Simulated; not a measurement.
Consider the energy to part SnCl2 (Pnma) into free SnCl2 molecules, per molecule. Reaction: SnCl2 (Pnma) → SnCl2 (gas).

SnCl2 (Pnma), 12 atoms in the cell, k-point mesh 8×4×4 on the run's own vectors.
```yaml
crystal:
  lattice:
    - [0.00000, -4.37369, 0.00000]
    - [-7.74520, 0.00000, 0.00000]
    - [0.00000, 0.00000, -9.24452]
  atoms:
    - { symbol: Sn, position: [0.25000, 0.23158, 0.42476] }
    - { symbol: Sn, position: [0.75000, 0.76842, 0.57524] }
    - { symbol: Sn, position: [0.75000, 0.26842, 0.92476] }
    - { symbol: Sn, position: [0.25000, 0.73158, 0.07524] }
    - { symbol: Cl, position: [0.75000, 0.48135, 0.15402] }
    - { symbol: Cl, position: [0.25000, 0.51865, 0.84598] }
    - { symbol: Cl, position: [0.25000, 0.01865, 0.65402] }
    - { symbol: Cl, position: [0.75000, 0.98135, 0.34598] }
    - { symbol: Cl, position: [0.75000, 0.85710, 0.92035] }
    - { symbol: Cl, position: [0.25000, 0.14290, 0.07965] }
    - { symbol: Cl, position: [0.25000, 0.64290, 0.42035] }
    - { symbol: Cl, position: [0.75000, 0.35710, 0.57965] }
```

An isolated SnCl2 molecule (singlet) in a box of 15 × 11 × 14 Å.
```xyz
3

Sn     0.0000     0.0000    -1.0369
Cl     1.8162     0.0000     0.5185
Cl    -1.8162     0.0000     0.5185
```

Plane-wave PAW calculations with the program, its default PAW set, cutoff 420 eV, 500 eV for r2SCAN. The structures are at rest with PBE+D3(BJ); other levels are single points on them. HSE06 runs on coarser k-point meshes, mended by the PBE difference between the two meshes. Neutral cells; Fermi-Dirac smearing of at most 0.05 eV in the solids, energies taken to zero width. The lattices are those relaxed with PBE+D3(BJ), so at other levels the solids can be strained, which adds to the spread. A dispersion term (D3(BJ), or D4 for r2SCAN) was computed beside these levels and is taken off wherever the name lacks it. No zero-point or thermal terms. Cells are local rest points, mostly with their start's symmetry. Spin-orbit coupling is left out.

Q: Estimate the value that r2SCAN returns for this input.

A: 1.02 eV, for SnCl2 (Pnma) → SnCl2 (gas).

Q: How does the value move with the functional?

A: 
```csv
Functional,value (eV),less r2SCAN
PBE,0.77,-0.25
PBE+D3(BJ),1.41,0.39
HSE06,0.75,-0.27
```

The levels shown span 0.66 eV, from HSE06 (0.75) to PBE+D3(BJ) (1.41).
